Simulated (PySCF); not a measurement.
Gas-phase reaction: B + NH + H ⇌ HBNH

Method: PySCF energies plus ideal-gas RRHO corrections (1 bar). † marks an energy on the PBE0/def2-TZVP geometry and frequencies; other levels use their own. MP2 freezes the core. 6-31G* has spherical d functions here. Open shells (unrestricted): B (multiplicity 2), NH (multiplicity 3), H (multiplicity 2); the rest are closed-shell singlets. Spin-orbit splitting is ignored; it lowers the true energy and changes the entropy of B. B3LYP is the form with VWN-RPA correlation. HBNH: computed as isolated molecules; such fragments, hydroxides, amides, oligomers or adducts are transient or little studied in the gas. MP2 isn't extrapolated to the basis-set limit.

MP2/def2-TZVPP† gives ΔH°(298 K) = -1113 kJ.

### Question
What do HF/def2-TZVP†, B3LYP/6-31G*, ωB97X-V/def2-TZVP† give?

### Answer
HF/def2-TZVP†: -787 kJ; B3LYP/6-31G*: -1087 kJ; ωB97X-V/def2-TZVP†: -1094 kJ. For scale, ΔH°(298 K) is -1113 kJ at this level, -1107 kJ at ωB97M-V/def2-TZVP†, and runs from -1604 to -780 kJ over the 20 levels computed.
